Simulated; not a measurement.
**Ru in Im-3m**

Space group Im-3m (No. 229); a = b = c = 3.0182 Å, α = β = γ = 90.00°

| atom | site | symmetry | x | y | z |
|---|---|---|---|---|---|
| Ru | 2a | m-3m | 0.0000 | 0.0000 | 0.0000 |

**Question.** Expand the sites to the full conventional cell.

**Answer.** 2 atoms, in fractional coordinates:

| atom | x | y | z |
|---|---|---|---|
| Ru | 0.0000 | 0.0000 | 0.0000 |
| Ru | 0.5000 | 0.5000 | 0.5000 |

The structure was relaxed: PBEsol, not spin-polarised, no dispersion term. The cell is a decorated prototype, which may or may not be a known phase. Analysis: spglib and pymatgen, 0.01 Å.
